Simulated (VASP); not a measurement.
# YCo5: magnetic moments, functional by functional

How much do the magnetic moments of YCo5 depend on the functional? The starting structure is a measured crystal structure from the Crystallography Open Database. The reference starts from ferromagnetic moments.

Program: VASP 6.6.1. Level of theory: Kohn-Sham DFT with plane waves and PAW; PBEsol, LDA, PBE, r2SCAN, PBEsol + spin-orbit coupling and HSE06. Results are calculated unless marked as measured.

### 1. Set-up

It takes space group P6/mmm (No. 191, hexagonal). Conventional cell: a = 4.942 Å, b = 4.942 Å, c = 3.976 Å, α = 90.00°, β = 90.00°, γ = 120.00°. Nearest to Y lie 18 Co at 2.85 to 3.17 Å. Nearest to Co lie 8 Co at 2.45 to 2.47 Å and 4 Y at 3.17 Å. Co has 9 Co at 2.45 to 2.85 Å and 3 Y at 2.85 Å nearest. Farther neighbours are not listed.

Coordinates:

```xyz
6
Lattice="4.9420 0.0000 0.0000 -2.4710 4.2799 0.0000 0.0000 0.0000 3.9760" Properties=species:S:1:pos:R:3 pbc="T T T"
Y     0.0000    0.0000    0.0000
Co   -1.2355    2.1399    1.9880
Co    1.2355    2.1399    1.9880
Co    2.4710    0.0000    1.9880
Co    2.4710    1.4266    0.0000
Co    0.0000    2.8533    0.0000
```

### 2. Run with PBEsol

PBEsol restores the gradient expansion of exchange and is tuned for the cells of solids.

Input file INCAR:

```
SYSTEM = YCo5
PREC = Accurate
ENCUT = 400
EDIFF = 1E-07
NELM = 200
ISMEAR = 1
SIGMA = 0.15
LREAL = .FALSE.
ALGO = Normal
GGA = PS
NBANDS = 44
ISPIN = 2
MAGMOM = 0 2.4 2.4 2.4 2.4 2.4
LASPH = .TRUE.
LMAXMIX = 4
LORBIT = 11
LWAVE = .FALSE.
LCHARG = .FALSE.
KPAR = 8
```

Input file POSCAR:

```
YCo5
1.0
    4.9420000000      0.0000000000      0.0000000000
   -2.4710000000      4.2798975455      0.0000000000
    0.0000000000      0.0000000000      3.9760000000
Y Co
1 5
Direct
    0.0000000000      0.0000000000      0.0000000000
    0.0000000000      0.5000000000      0.5000000000
    0.5000000000      0.5000000000      0.5000000000
    0.5000000000      0.0000000000      0.5000000000
    0.6666666667      0.3333333333      0.0000000000
    0.3333333333      0.6666666667      0.0000000000
```

Input file KPOINTS:

```
Automatic mesh
0
Gamma
8 8 8
0 0 0
```

PAW data sets: Y_sv and Co (PBE family, release 64).

The run is started by

```sh
$ mpirun -np 8 vasp_std
```

Output:

```text
[banner, memory and clock lines left out]
running    8 mpi-ranks, on    1 nodes
 distrk:  each k-point on    1 cores,    8 groups
 distr:  one band on    1 cores,    1 groups

 POSCAR found type information on POSCAR Y Co
 POSCAR found :  2 types and       6 ions
|                                                                             |
|           W    W    AA    RRRRR   N    N  II  N    N   GGGG   !!!           |
|           W    W   A  A   R    R  NN   N  II  NN   N  G    G  !!!           |
|           W    W  A    A  R    R  N N  N  II  N N  N  G       !!!           |
|           W WW W  AAAAAA  RRRRR   N  N N  II  N  N N  G  GGG   !            |
|           WW  WW  A    A  R   R   N   NN  II  N   NN  G    G                |
|           W    W  A    A  R    R  N    N  II  N    N   GGGG   !!!           |
|                                                                             |
|     For optimal performance we recommend to set                             |
|       NCORE = 2 up to number-of-cores-per-socket                            |
|     NCORE specifies how many cores store one orbital (NPAR=cpu/NCORE).      |
|     This setting can greatly improve the performance of VASP for DFT.       |
|     The default, NCORE=1 might be grossly inefficient on modern             |
|     multi-core architectures or massively parallel machines. Do your        |
|     Unfortunately you need to use the default for GW and RPA                |
|     calculations (for HF NCORE is supported but not extensively tested      |
|     yet).                                                                   |
|                                                                             |

|                                                                             |
|               ----> ADVICE to this user running VASP <----                  |
|                                                                             |
|     You enforced a specific xc type in the INCAR file but a different       |
|     [... a line on the potential file left out ...]
|     I HOPE YOU KNOW WHAT YOU ARE DOING!                                     |
|                                                                             |

 LDA part: xc-table for (Slater+PW92), standard interpolation
 POSCAR, INCAR and KPOINTS ok, starting setup
 FFT: planning ... GRIDC
 FFT: planning ... GRID_SOFT
 FFT: planning ... GRID
 WAVECAR not read
 entering main loop
       N       E                     dE             d eps       ncg     rms          rms(c)
DAV:   1     0.379472281868E+03    0.37947E+03   -0.20608E+04  8800   0.132E+03
DAV:   2    -0.221100745103E+02   -0.40158E+03   -0.37727E+03  8816   0.324E+02
DAV:   3    -0.516087955622E+02   -0.29499E+02   -0.26692E+02 10012   0.106E+02
DAV:   4    -0.529041906560E+02   -0.12954E+01   -0.12824E+01 13296   0.187E+01
DAV:   5    -0.529261856003E+02   -0.21995E-01   -0.21972E-01 11204   0.235E+00    0.539E+01
DAV:   6    -0.560425456892E+02   -0.31164E+01   -0.74432E+01 10124   0.104E+02    0.333E+01
DAV:   7    -0.574363961066E+02   -0.13939E+01   -0.51028E+01 10196   0.130E+02    0.442E+01
DAV:   8    -0.461943424229E+02    0.11242E+02   -0.19245E+01 11284   0.693E+01    0.187E+01
DAV:   9    -0.460074226117E+02    0.18692E+00   -0.34057E+00 11684   0.218E+01    0.156E+01
DAV:  10    -0.458815530932E+02    0.12587E+00   -0.85289E-01 10752   0.126E+01    0.889E+00
DAV:  11    -0.459041170080E+02   -0.22564E-01   -0.35876E-01 10736   0.638E+00    0.346E+00
DAV:  12    -0.458849151502E+02    0.19202E-01   -0.56869E-02 12732   0.282E+00    0.823E-01
DAV:  13    -0.458863166275E+02   -0.14015E-02   -0.21421E-02 11832   0.132E+00    0.610E-01
DAV:  14    -0.458863434596E+02   -0.26832E-04   -0.23756E-03 11296   0.796E-01    0.281E-01
DAV:  15    -0.458862852197E+02    0.58240E-04   -0.73154E-04 12212   0.261E-01    0.185E-01
DAV:  16    -0.458862305403E+02    0.54679E-04   -0.30417E-04 10256   0.336E-01    0.123E-01
DAV:  17    -0.458862664562E+02   -0.35916E-04   -0.58998E-05 11964   0.157E-01    0.765E-02
DAV:  18    -0.458862474574E+02    0.18999E-04   -0.36151E-05 12520   0.102E-01    0.227E-02
DAV:  19    -0.458862489743E+02   -0.15169E-05   -0.71083E-06 12120   0.363E-02    0.981E-03
DAV:  20    -0.458862489324E+02    0.41942E-07   -0.61220E-07 10788   0.765E-03
   1 F= -.45886249E+02 E0= -.45883164E+02  d E =-.925349E-02  mag=     7.1364
```

It took 28 s on 8 MPI ranks of Intel Xeon 6975P-C (Granite Rapids), shared host; peak memory 2.8 GiB; 3.6 min of CPU time.

Lines that name or quote the potential files are left out of all logs, and their timing lines are given in words.

Parts of OUTCAR (step 2):

```text
ion  position               nearest neighbor table
   1  0.000  0.000  0.000-   5 2.85   6 2.85   6 2.85   5 2.85   5 2.85   6 2.85   2 3.17   3 3.17
                             2 3.17   2 3.17   2 3.17   3 3.17   3 3.17   3 3.17   4 3.17   4 3.17
   2  0.000  0.500  0.500-   5 2.45   6 2.45   5 2.45   6 2.45   4 2.47   4 2.47   3 2.47   3 2.47
                             1 3.17   1 3.17   1 3.17   1 3.17
   3  0.500  0.500  0.500-   5 2.45   6 2.45   5 2.45   6 2.45   4 2.47   4 2.47   2 2.47   2 2.47
                             1 3.17   1 3.17   1 3.17   1 3.17
   4  0.500  0.000  0.500-   5 2.45   6 2.45   5 2.45   6 2.45   2 2.47   3 2.47   3 2.47   2 2.47
                             1 3.17   1 3.17   1 3.17   1 3.17
   5  0.667  0.333  0.000-   4 2.45   4 2.45   2 2.45   2 2.45   3 2.45   3 2.45   6 2.85   1 2.85
                             6 2.85   1 2.85   1 2.85   6 2.85
   6  0.333  0.667  0.000-   4 2.45   4 2.45   2 2.45   2 2.45   3 2.45   3 2.45   5 2.85   1 2.85
                             5 2.85   1 2.85   1 2.85   5 2.85

  LATTYP: Found a hexagonal cell.
 ALAT       =     4.9420000000
 C/A-ratio  =     0.8045325779

 Subroutine GETGRP returns: Found 24 space group operations
 (whereof 24 operations were pure point group operations)

The static configuration has the point symmetry D_6h.

 Found     50 irreducible k-points:

   k-points           NKPTS =     50   k-points in BZ     NKDIM =     50   number of bands    NBANDS=     44

   dimension x,y,z NGX =    32 NGY =   32 NGZ =   28
   dimension x,y,z NGXF=    64 NGYF=   64 NGZF=   56

   ENCUT  =  400.0 eV  29.40 Ry    5.42 a.u.   8.06  8.06  6.48*2*pi/ulx,y,z

   NELECT =      56.0000    total number of electrons

 k-points in reciprocal lattice and weights: Automatic mesh
   0.00000000  0.00000000  0.00000000       0.002
   0.12500000 -0.00000000  0.00000000       0.012
   0.25000000 -0.00000000  0.00000000       0.012
   0.37500000 -0.00000000  0.00000000       0.012
   0.50000000 -0.00000000  0.00000000       0.006
   0.12500000  0.12500000  0.00000000       0.012
   0.25000000  0.12500000  0.00000000       0.023
   0.37500000  0.12500000  0.00000000       0.023
   0.25000000  0.25000000  0.00000000       0.012
[...]
0.25000000  0.25000000  0.50000000       0.012
   0.37500000  0.25000000  0.50000000       0.012

 average (electrostatic) potential at core
       1 -32.1354       2 -80.7256       3 -80.7256       4 -80.7256       5 -80.7122
       6 -80.7122

 E-fermi :   7.5622

 spin component 1
 k-point     1 :       0.0000    0.0000    0.0000
  band No.  band energies     occupation
    ...
     26       6.2463      1.00000
     27       6.2463      1.00000
     28       7.0916      1.00004
     29       7.0945      1.00005
     30       7.0945      1.00005
     31       8.5374     -0.00000
     32       8.7476     -0.00000
     33       8.7476     -0.00000
     34       8.9888     -0.00000
     35       9.6145     -0.00000
    ...

 k-point     2 :       0.1250   -0.0000    0.0000
  band No.  band energies     occupation
    ...
     26       6.2253      1.00000
     27       6.2333      1.00000
     28       6.8723      1.00000
     29       6.9387      1.00000
     30       7.0948      1.00005
     31       7.5752      0.42680
     32       8.6991     -0.00000
     33       9.0230     -0.00000
     34       9.1049     -0.00000
     35       9.9063     -0.00000
    ...

 k-point     3 :       0.2500   -0.0000    0.0000
  band No.  band energies     occupation
    ...
     27       6.1886      1.00000
     28       6.4180      1.00000
     29       6.5598      1.00000
     30       6.7946      1.00000
     31       7.0957      1.00005
     32       8.3102     -0.00000
     33       8.6902     -0.00000
     34       9.3155     -0.00000
     35      10.2927     -0.00000
     36      10.4233     -0.00000
    ...

 k-point     4 :       0.3750   -0.0000    0.0000
  band No.  band energies     occupation
    ...
     27       6.1233      1.00000
     28       6.1299      1.00000
     29       6.1919      1.00000
     30       6.3569      1.00000
     31       7.0968      1.00005
     32       7.8452     -0.01132
     33       8.7668     -0.00000
     34       9.4863     -0.00000
     35      10.2195     -0.00000
     36      10.5237     -0.00000
    ...

 k-point     5 :       0.5000   -0.0000    0.0000
  band No.  band energies     occupation
    ...
     27       6.0799      1.00000
     28       6.1041      1.00000
     29       6.1179      1.00000
     30       6.2232      1.00000
     31       7.0972      1.00005
     32       7.6924     -0.00558
     33       8.8184     -0.00000
     34       9.5533     -0.00000
     35      10.1571     -0.00000
     36      10.5298     -0.00000
    ...

 k-point     6 :       0.1250    0.1250    0.0000
  band No.  band energies     occupation
    ...
     27       6.2074      1.00000
     28       6.5452      1.00000
     29       6.6352      1.00000
     30       7.0890      1.00004
     31       7.0953      1.00005
     32       8.0777     -0.00001
     33       9.0854     -0.00000
     34       9.2679     -0.00000
     35      10.1241     -0.00000
     36      10.4694     -0.00000
    ...

  Total       -5.0882521     -5.0882521     -5.7762461     -0.0000000      0.0000000      0.0000000
  in kB      -96.9385939    -96.9385939   -110.0458782     -0.0000000      0.0000000      0.0000000
  external PRESSURE =    -101.3076887 kB  Pullay stress =       0.0000000 kB

  energy-cutoff  :      400.00
  volume of cell :       84.10
      direct lattice vectors                 reciprocal lattice vectors
     4.942000000  0.000000000  0.000000000     0.202347228  0.116825226  0.000000000
    -2.471000000  4.279897545  0.000000000     0.000000000  0.233650453  0.000000000
     0.000000000  0.000000000  3.976000000     0.000000000  0.000000000  0.251509054

 POSITION                                       TOTAL-FORCE (eV/Angst)
 -----------------------------------------------------------------------------------
      0.00000      0.00000      0.00000         0.000000     -0.000000      0.000000
     -1.23550      2.13995      1.98800         0.000000     -0.000000      0.000000
      1.23550      2.13995      1.98800         0.000000     -0.000000      0.000000
      2.47100      0.00000      1.98800         0.000000     -0.000000      0.000000
      2.47100      1.42663      0.00000        -0.000000      0.000000      0.000000
     -0.00000      2.85327      0.00000         0.000000     -0.000000     -0.000000
 -----------------------------------------------------------------------------------
    total drift:                               -0.000000      0.000000     -0.000000

  FREE ENERGIE OF THE ION-ELECTRON SYSTEM (eV)
  ---------------------------------------------------
  free  energy   TOTEN  =       -45.8862489324 eV

  energy  without entropy=      -45.8769954472  energy(sigma->0) =      -45.88316444

 total charge
# of ion       s       p       d       f       tot
--------------------------------------------------
    1        2.226   6.406   1.019   0.048   9.699
    2        0.507   0.469   7.224   0.000   8.199
    3        0.507   0.469   7.224   0.000   8.199
    4        0.507   0.469   7.224   0.000   8.199
    5        0.504   0.454   7.254   0.000   8.212
    6        0.504   0.454   7.254   0.000   8.212
--------------------------------------------------
tot          4.754   8.722  37.199   0.048  50.722

 magnetization (x)
# of ion       s       p       d       f       tot
--------------------------------------------------
    1       -0.015  -0.079  -0.216  -0.002  -0.312
    2       -0.005  -0.034   1.582   0.000   1.543
    3       -0.005  -0.034   1.582   0.000   1.543
    4       -0.005  -0.034   1.582   0.000   1.543
    5        0.003  -0.039   1.548   0.000   1.512
    6        0.003  -0.039   1.548   0.000   1.512
--------------------------------------------------
tot         -0.024  -0.258   7.626  -0.002   7.341

[... 6 further parts left out ...]
```

The PAW data sets were made with PBE, which is usual practice but a small mismatch for other functionals. At this level the cell is under a tension of 10.1 GPa, so at these settings it is away from equilibrium.

PBEsol: the moments inside the Co spheres have a mean size of 1.53 μB, and the cell carries 7.14 μB, with no gap.

### 3. Run with LDA

LDA, the lowest rung, knows the local density alone.

Edit INCAR of step 2 so:

```diff
@@ -9,3 +9,3 @@
 ALGO = Normal
-GGA = PS
+GGA = CA
 NBANDS = 44
```

POSCAR is that of step 2.

KPOINTS is that of step 2.

PAW data sets: Y_sv and Co (LDA family, release 64).

The run is started by

```sh
$ mpirun -np 8 vasp_std
```

Output:

```text
[banner, memory and clock lines left out]
running    8 mpi-ranks, on    1 nodes
[...]
[... a notice as in an earlier step ...]

 LDA part: xc-table for (Slater(with rela. corr.)+CA(PZ))
 , standard interpolation
 POSCAR, INCAR and KPOINTS ok, starting setup
[...]
entering main loop
       N       E                     dE             d eps       ncg     rms          rms(c)
DAV:   1     0.382307336638E+03    0.38231E+03   -0.20595E+04  8800   0.133E+03
DAV:   2    -0.228961416773E+02   -0.40520E+03   -0.38141E+03  8812   0.325E+02
DAV:   3    -0.527990766866E+02   -0.29903E+02   -0.26992E+02 10000   0.108E+02
DAV:   4    -0.541336090509E+02   -0.13345E+01   -0.13204E+01 13568   0.192E+01
[...]
DAV:  20    -0.477656512376E+02    0.14448E-06   -0.14782E-06 11156   0.163E-02    0.701E-03
DAV:  21    -0.477656511136E+02    0.12392E-06   -0.29613E-07  6452   0.107E-02    0.159E-03
DAV:  22    -0.477656511139E+02   -0.23010E-09   -0.61569E-08  5004   0.202E-03
   1 F= -.47765651E+02 E0= -.47763986E+02  d E =-.499517E-02  mag=     6.7157
```

Wall time 26 s (8 MPI ranks); peak memory 2.6 GiB; 3.3 min of CPU time.

OUTCAR, selected parts (step 3):

```text
  Total       -8.3064741     -8.3064741     -9.0015457      0.0000000     -0.0000000      0.0000000
  in kB     -158.2503973   -158.2503973   -171.4925210      0.0000000     -0.0000000      0.0000000
  external PRESSURE =    -162.6644385 kB  Pullay stress =       0.0000000 kB

 POSITION                                       TOTAL-FORCE (eV/Angst)
 -----------------------------------------------------------------------------------
      0.00000      0.00000      0.00000         0.000000      0.000000      0.000000
     -1.23550      2.13995      1.98800         0.000000      0.000000      0.000000
      1.23550      2.13995      1.98800         0.000000      0.000000      0.000000
      2.47100      0.00000      1.98800         0.000000      0.000000      0.000000
      2.47100      1.42663      0.00000        -0.000000     -0.000000      0.000000
     -0.00000      2.85327      0.00000        -0.000000      0.000000     -0.000000
 -----------------------------------------------------------------------------------
    total drift:                               -0.000000      0.000000     -0.000000

  FREE ENERGIE OF THE ION-ELECTRON SYSTEM (eV)
  ---------------------------------------------------
  free  energy   TOTEN  =       -47.7656511139 eV

  energy  without entropy=      -47.7606559434  energy(sigma->0) =      -47.76398606

 magnetization (x)
# of ion       s       p       d       f       tot
--------------------------------------------------
    1       -0.014  -0.060  -0.176  -0.001  -0.251
    2       -0.005  -0.025   1.453   0.000   1.423
    3       -0.005  -0.025   1.453   0.000   1.423
    4       -0.005  -0.025   1.453   0.000   1.423
    5        0.001  -0.028   1.436   0.000   1.410
    6        0.001  -0.028   1.436   0.000   1.410
--------------------------------------------------
tot         -0.027  -0.191   7.055  -0.001   6.836

[... 2 parts as in an earlier step ...]

[... 1 further part left out ...]
[key lines of the parts left out:]
E-fermi :   7.3915
```

LDA: the moments inside the Co spheres have a mean size of 1.42 μB, and the cell carries 6.72 μB, with no gap.

(Part 1 of 2 ends here.)

[Lines on the potential files, build, host, timing and source positions are cut from VASP's logs without a mark.]

[Logs are printed without paths, hosts, clocks, repeated set-up lines and the standing remarks that a program may print on its own settings, such as how far it seeks lower states.]

[Hosts, paths, dates, database ids (printed as entryN), source tags and the programs' standing remarks are cut or masked in the printed files.]
